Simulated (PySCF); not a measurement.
cyanogen (C2N2), singlet, at the geometry optimised at the base level; PBE0/6-31G, frequencies (PySCF).

Here is a job for PySCF.
```python
from pyscf import gto, scf, dft
from pyscf.hessian import thermo

mol = gto.Mole()
mol.atom = '''
    N    -0.000000   -0.000000   -1.857704
    C    -0.000000   -0.000000   -0.685587
    C     0.000000    0.000000    0.685587
    N     0.000000    0.000000    1.857704
'''
mol.basis = '6-31g'
mol.charge = 0
mol.spin = 0
mol.verbose = 3
mol.build()

mf = dft.RKS(mol)
mf.xc = 'pbe0'
mf.grids.level = 5
mf.kernel()
hess = mf.Hessian().kernel()
freq = thermo.harmonic_analysis(mf.mol, hess)
thermo.dump_normal_mode(mf.mol, freq)
th = thermo.thermo(mf, freq['freq_au'], 298.15, 101325)
thermo.dump_thermo(mf.mol, th)
```

What the program printed (banner, timings and long lists left out):

```
converged SCF energy = -185.372146571524
Mode                                 0                   1                   2
Irrep
Freq [cm^-1]                      238.1846            238.1846            581.5084
Reduced mass [au]                  12.8568             12.8568             12.1927
Force const [Dyne/A]                0.4297              0.4297              2.4292
Char temp [K]                     342.6947            342.6947            836.6611
Normal mode                   x     y     z       x     y     z       x     y     z
       0   N                -0.09 -0.09 -0.00   -0.09  0.09  0.00    0.03 -0.05  0.00
       1   C                 0.11  0.10 -0.00    0.10 -0.11  0.00   -0.08  0.17  0.00
       2   C                 0.11  0.10  0.00    0.10 -0.11  0.00    0.08 -0.17 -0.00
       3   N                -0.09 -0.09  0.00   -0.09  0.09 -0.00   -0.03  0.05 -0.00
Mode                                 3                   4                   5
Irrep
Freq [cm^-1]                      581.5084            904.2696           2238.9369
Reduced mass [au]                  12.1927             13.4081             12.8568
Force const [Dyne/A]                2.4292              6.4597             37.9722
Char temp [K]                     836.6611           1301.0426           3221.3317
Normal mode                   x     y     z       x     y     z       x     y     z
       0   N                -0.05 -0.03  0.00   -0.00  0.00 -0.16    0.00 -0.00 -0.13
       1   C                 0.17  0.08 -0.00    0.00 -0.00 -0.11    0.00  0.00  0.15
       2   C                -0.17 -0.08 -0.00    0.00 -0.00  0.11   -0.00  0.00  0.15
       3   N                 0.05  0.03  0.00   -0.00  0.00  0.16    0.00 -0.00 -0.13
Mode                                 6
Irrep
Freq [cm^-1]                     2458.0377
Reduced mass [au]                  12.4894
Force const [Dyne/A]               44.4598
Char temp [K]                    3536.5689
Normal mode                   x     y     z
       0   N                -0.00  0.00 -0.10
       1   C                 0.00 -0.00  0.17
       2   C                 0.00 -0.00 -0.17
       3   N                -0.00  0.00  0.10
temperature 298.1500 [K]
pressure 101325.00 [Pa]
Rotational constants [GHz] inf 4.68077 4.68077
Symmetry number 2
Zero-point energy (ZPE) 0.01650 [Eh]   43308.587 [J/mol]
                           tot       elec      trans        rot        vib
Entropy [J/mol/K]       240.187      0.000    158.033     62.339     19.815
Cv [J/mol/K]             46.760      0.000     12.472      8.314     25.974
Cp [J/mol/K]             55.074      0.000     20.786      8.314     25.974
Internal energy [J/mol]                      3718.434   2478.956  46986.519
Internal energy [Eh]   -185.35189  -185.37215
Enthalpy [J/mol]                             6197.391   2478.956  46986.519
Enthalpy [Eh]          -185.35095
Gibbs free energy [J/mol]                  -40920.190 -16107.509  41078.695
Gibbs free energy [Eh] -185.37822
```
